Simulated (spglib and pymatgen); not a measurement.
NaCu$_{2}$(SO$_{5}$)$_{2}$: monoclinic, a = 8.9494 Å, b = 6.0601 Å, c = 8.2370 Å, α = 90.00°, β = 121.60°, γ = 90.00°.

**Question.** Compute d for (1 2 -1) and (133) and their interplanar angle.

**Answer.** d(1 2 -1) = 2.808 Å, d(133) = 1.409 Å, angle between normals 56.6°; both lie in the zone [9 -4 1].

**Question.** Give the spacings of the planes (-2 1 2) and (3 2 -1) and the angle between them.

**Answer.** d(-2 1 2) = 3.179 Å, d(3 2 -1) = 2.107 Å, angle between normals 94.2°; both lie in the zone [-5 4 -7].

**Question.** Compute d for (032) and (3 -1 0) and their interplanar angle.

**Answer.** d(032) = 1.751 Å, d(3 -1 0) = 2.343 Å, angle between normals 95.4°; both lie in the zone [2 6 -9].

Structure: Materials Project mp-1103905, relaxed with DFT. By spglib and pymatgen, symprec 0.01 Å.
